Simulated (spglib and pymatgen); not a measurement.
## CsRb3 in Fm-3m

Space group Fm-3m (No. 225); a = b = c = 11.6968 Å, α = β = γ = 90.00°

| atom | site | symmetry | x | y | z |
|---|---|---|---|---|---|
| Cs | 4a | m-3m | 0.0000 | 0.0000 | 0.0000 |
| Rb | 8c | -43m | 0.2500 | 0.2500 | 0.2500 |
| Rb | 4b | m-3m | 0.5000 | 0.5000 | 0.5000 |

Q: Generate every atomic position in the conventional cell.

A: 16 atoms, in fractional coordinates:

```tsv
atom	x	y	z
Cs	0.0000	0.0000	0.0000
Cs	0.0000	0.5000	0.5000
Cs	0.5000	0.0000	0.5000
Cs	0.5000	0.5000	0.0000
Rb	0.2500	0.2500	0.2500
Rb	0.2500	0.2500	0.7500
Rb	0.2500	0.7500	0.2500
Rb	0.2500	0.7500	0.7500
Rb	0.7500	0.2500	0.2500
Rb	0.7500	0.2500	0.7500
Rb	0.7500	0.7500	0.2500
Rb	0.7500	0.7500	0.7500
Rb	0.0000	0.0000	0.5000
Rb	0.0000	0.5000	0.0000
Rb	0.5000	0.0000	0.0000
Rb	0.5000	0.5000	0.5000
```

Coordinates from mp-1185559 of the Materials Project (computed, not measured). (spglib and pymatgen; tolerance 0.01 Å.)
